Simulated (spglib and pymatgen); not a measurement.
A powder of GdBi2IO4 is tetragonal.

Simulated powder pattern, Fe Kα, λ = 1.93735 Å (kinematic, ideal powder, no thermal factors, no anomalous dispersion; the 18 strongest lines at most, above 1 %, up to 2θ = 90°):

| 2θ (°) | I/Imax (%) |
|---|---|
| 11.45 | 2.1 |
| 23.03 | 3.4 |
| 28.22 | 3.3 |
| 36.73 | 100 |
| 40.33 | 32 |
| 46.95 | 1.4 |
| 47.05 | 11 |
| 54.33 | 1.7 |
| 55.77 | 1.1 |
| 58.35 | 17 |
| 63.58 | 1.1 |
| 63.66 | 25 |
| 70.96 | 33 |
| 78.11 | 11 |
| 80.55 | 11 |
| 87.17 | 5.9 |

Problem. What lattice and cell parameters give these lines?

Solution. Centring P, a = b = 3.974 Å, c = 9.707 Å, α = β = γ = 90.00°. Lines: 11.45° (001), 23.03° (002), 28.22° (100), 36.73° (102), 40.33° (110), 46.95° (112), 47.05° (004), 54.33° (113), 55.77° (104), 58.35° (200), 63.58° (202), 63.66° (114), 70.96° (212), 78.11° (204), 80.55° (106), 87.17° (220). The structure behind the pattern has space group P4/mmm (No. 123); the lines alone need not fix it.

Structure: Materials Project mp-628631, relaxed with DFT. Analysis: spglib and pymatgen, 0.01 Å.
